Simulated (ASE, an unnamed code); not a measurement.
A thermal frame of Li2O (antifluorite type), a model cell with F and charge-balancing vacancies on random sites, cell Li62O30F2, with the crystal as the starting point [in the CHGNet run: it stayed crystalline; mean temperature 681 K (target 700 K); density 1.82 g/cm³, volume +9 % from the start crystal's; mean pressure 1.0 GPa against a target of 0], from MD with the machine-learned potential CHGNet 0.3.0 in ASE at 700 K. These are PBE (plane waves, PAW; the unnamed code) values and carry that method's errors.

```yaml
plane_wave_cutoff: 420 eV
k-points: Γ only
Fermi-Dirac width: 0.060 eV
spin: not polarised; no spin-orbit coupling
```

A check of the k-sampling: on the last frame of the same run a denser mesh moved the PBE forces by 0.003 eV/Å rms, the static pressure by -0.02 GPa and the free energy by -2 meV/atom.

```xyz
94
Lattice="9.5224 0.0000 0.0000 0.0000 9.5224 0.0000 0.0000 0.0000 9.5224" Properties=species:S:1:pos:R:3:forces:R:3 pbc="T T T"
Li    1.7571    3.3420    3.1865  -0.985  -0.847   0.728
Li    1.3561    1.0385    3.5102  -0.608   0.336   0.606
O     0.4721    0.0756    0.0218  -1.035  -0.854   0.600
Li    1.3956    1.2920    1.1027  -0.145  -0.549   0.594
Li    1.5328    3.5819    0.8961  -0.372  -0.278   0.698
O     0.2375    2.2924    2.3992  -0.003   0.469   0.146
Li    4.1852    3.6399    1.6887  -0.617   0.392  -0.365
Li    3.7032    1.3985    1.5327  -0.223  -0.601  -0.677
O     2.5798    0.0005    2.5504  -0.086  -0.529  -0.004
Li    3.5797    0.9616    3.8347   0.113   0.122  -0.538
Li    3.7492    3.5470    3.9784   0.121  -0.704   0.108
O     2.6352    2.1546    0.0019  -0.215   1.444  -0.051
Li    1.8261    3.5844    8.2960  -0.555  -1.662  -0.049
Li    1.1996    1.3896    8.4629   0.342  -0.286  -0.117
O     0.0343    0.0369    5.1039   0.026  -0.233  -0.891
Li    1.2154    1.1742    6.0856  -0.140   0.263  -0.614
Li    1.2208    3.5943    5.7459   1.059  -0.333   0.135
O     0.0312    2.2936    7.2645   0.930   0.165  -0.079
Li    4.0063    3.8023    6.3790  -0.534  -0.403   0.261
Li    6.2297    1.2843    6.5297   0.183  -0.313  -1.400
F     2.3978    0.1057    7.2234   0.076  -0.181  -0.070
Li    3.6386    0.8058    8.4243   0.293   0.980   0.850
Li    4.2738    3.3896    8.7318  -0.888  -1.000  -0.528
O     2.5298    2.2025    4.7420  -0.273   0.586   0.593
Li    1.4310    8.0885    3.5987   0.198   0.709   0.527
Li    1.3520    5.9754    3.6065   0.434  -1.383   0.912
O     0.1553    4.7003    0.1532   0.500  -0.514   0.501
Li    1.5486    5.8867    1.3971  -0.269   0.193  -0.259
O     0.4204    7.0256    2.5473  -1.321   0.427  -0.709
Li    4.0966    8.5680    1.6215  -0.940   0.055   0.327
Li    3.9442    6.0370    1.5966  -0.775  -0.174  -0.305
O     2.7563    4.6382    2.5893   0.463   0.652  -0.764
Li    3.7681    5.7383    3.9028  -0.119   0.253  -0.456
Li    3.7081    8.0917    4.0970  -0.061   0.178  -0.201
O     2.5450    6.9707    0.2037   0.521  -0.076  -0.066
Li    1.1196    8.2913    8.4900   0.541  -0.664  -0.756
Li    1.5023    5.5746    8.5249  -1.056   1.774  -0.195
O     0.0873    4.7645    4.9221   0.166   0.013  -0.141
Li    1.1491    6.1073    5.9679   0.223  -0.909   0.070
Li    1.2786    8.2834    6.1133  -0.327   0.045  -0.220
O     0.2100    7.0216    7.1811   0.045   0.916   0.686
Li    3.8715   10.6864    5.9260  -0.082   0.438   0.069
Li    3.6308    6.1186    6.1112   0.113  -0.291   1.164
O     2.6608    4.7330    7.4148   1.145   0.487  -0.689
Li    3.7621    5.8296    8.7349   0.267  -0.686  -0.713
Li    3.7911    7.9236    8.7475   0.655   0.586  -0.108
O     2.5730    6.7546    4.8520  -0.884   1.472  -0.425
Li    6.1220    3.4570    3.9221   0.335  -0.552  -0.386
O     4.8023    0.0861    0.2464   0.686  -0.811   0.369
Li    6.0565    1.0613    1.4453  -0.658   0.304  -0.644
Li    6.4185    3.3877    1.4287  -1.067  -0.702  -0.405
O     4.9474    2.3615    2.7510   0.615   0.014  -0.626
Li    8.3260    3.7595    1.5671   2.904  -1.851  -2.092
Li    8.4580    1.2499    1.5166   1.043   0.156  -0.741
F     7.2594    0.1418    2.3835   0.196  -0.879   0.987
Li    8.1916    0.9129    3.8001   1.172   0.933   1.266
Li    8.7963    3.6134    3.6290   0.075  -1.158   0.620
O     7.3908    1.9803    0.2407  -0.470   1.377   0.055
Li    6.5342    3.2145    8.2087  -0.323  -0.102   0.465
Li    6.3134    0.8256    8.8178  -0.959  -0.132  -0.339
O     4.8440   -0.0836    4.7685   0.432  -0.089   0.682
Li    5.9003    1.1593    3.7744  -0.165   0.084   0.940
Li    6.2377    3.8325    6.0534   0.345  -0.718   0.395
O     5.0976    2.3590    7.1527  -0.885   1.131   0.886
Li    8.6345    3.6411    6.0575  -0.469  -0.349   0.213
Li    8.3394    1.4104    6.2179   0.582  -0.492  -0.572
O     7.0764   -0.0596    7.3663   0.434   0.184   0.223
Li    8.5432    0.8748    8.5840  -0.021   0.027  -0.222
Li    8.7410    3.3939    8.4526   0.405   0.213   0.367
O     7.3632    2.3597    4.8995  -0.471  -0.028  -0.018
Li    5.9572    8.0353    3.9929  -0.636   0.575  -0.240
Li    6.1802    5.6585    3.9313  -0.069   0.848  -0.747
O     5.1955    4.4703    0.2428   0.611   0.820   0.993
Li    6.3708    5.5892    1.4495  -0.529   0.115   0.008
Li    6.2261    7.7930    1.3047  -0.244   0.492   0.102
O     4.9440    7.0906    2.6570   0.802  -0.140  -0.204
Li   11.0377    8.3890    1.3754   0.312   0.000  -0.247
Li    8.5752    5.8703    1.6810   0.843   0.693  -0.595
O     7.4795    4.6120    2.6748  -1.619   1.029   0.838
Li    8.4129    5.7102    4.0399   0.095   0.809  -0.795
Li    8.3888    8.0798    3.3017   0.582  -0.410   0.628
O     7.4012    6.7373    0.3647  -0.292   0.661  -0.072
Li    6.6582    7.9105    8.3279  -0.097  -0.094  -0.092
Li    6.2781    5.6362    8.6601  -0.838   0.101  -0.615
O     4.9802    4.7845    5.0698   0.242   0.009  -0.543
Li    5.9929    6.2503    6.0520   0.186  -0.280   0.328
Li    5.4833    8.5074    6.4449   0.114   0.377  -0.230
O     5.1668    6.9662    7.5009  -0.675   0.106   0.556
Li    8.2474    8.6493    6.1856   0.485  -1.075  -0.265
Li    8.2781    5.8754    6.0694   1.111   1.052   0.904
O     7.5966    4.6996    7.2441  -1.648  -0.921   0.802
Li    8.3438    5.6018    8.7051   1.454   0.674  -0.497
Li    8.9030    8.0035    9.7306  -0.371  -0.246   0.131
O     7.2396    7.1428    4.7551   0.546  -1.242   0.241
```

The free energy on this k-sampling (the code's own zero, frozen cores included) is -31415.6 eV, the static pressure (no kinetic part) comes out as -0.66 GPa and the rms force component comes out as 0.666 eV/Å. The largest force is 4.03 eV/Å on atom 53 and the Kohn-Sham gap at the supercell's Γ point is 3.28 eV.

Static stress tensor (GPa, compression positive):
```
-0.85  -0.59   0.06
-0.59  -0.09   0.12
 0.06   0.12  -1.04
```
